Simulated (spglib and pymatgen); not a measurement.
# Rb₂MoS₄ in Pnma

Space group Pnma (No. 62); a = 9.7642 Å, b = 7.0615 Å, c = 12.5319 Å, α = β = γ = 90.00°

```
atom  site  symmetry       x       y       z
----  ----  --------  ------  ------  ------
Rb      4c       .m.  0.0382  0.2500  0.1680
Rb      4c       .m.  0.1543  0.7500  0.3948
Mo      4c       .m.  0.2457  0.7500  0.0734
S       8d         1  0.3394  0.0003  0.1444
S       4c       .m.  0.0245  0.7500  0.1053
S       4c       .m.  0.2132  0.2500  0.4018
```

The cell is strained by +2 % along [010]; perpendicular directions and fractional coordinates are kept.

**Question.** Which space group has the crystal after this change?

**Answer.** Orthorhombic, point group mmm (order 8, from 8), Pearson symbol oP28. (No energy is implied.) Sites in one of the equivalent settings:

Space group Pnma (No. 62); a = 9.7642 Å, b = 7.2027 Å, c = 12.5319 Å, α = 90.00°, β = 90.00°, γ = 90.00°

| atom | site | symmetry | x | y | z |
|---|---|---|---|---|---|
| Rb | 4c | .m. | 0.0382 | 0.2500 | 0.1680 |
| Rb | 4c | .m. | 0.1543 | 0.7500 | 0.3948 |
| Mo | 4c | .m. | 0.2457 | 0.7500 | 0.0734 |
| S | 8d | 1 | 0.3394 | 0.0003 | 0.1444 |
| S | 4c | .m. | 0.0245 | 0.7500 | 0.1053 |
| S | 4c | .m. | 0.2132 | 0.2500 | 0.4018 |

The structure is the DFT-relaxed one (GGA, GGA+U or r2SCAN) of Materials Project entry mp-18612. (spglib and pymatgen; tolerance 0.01 Å.)
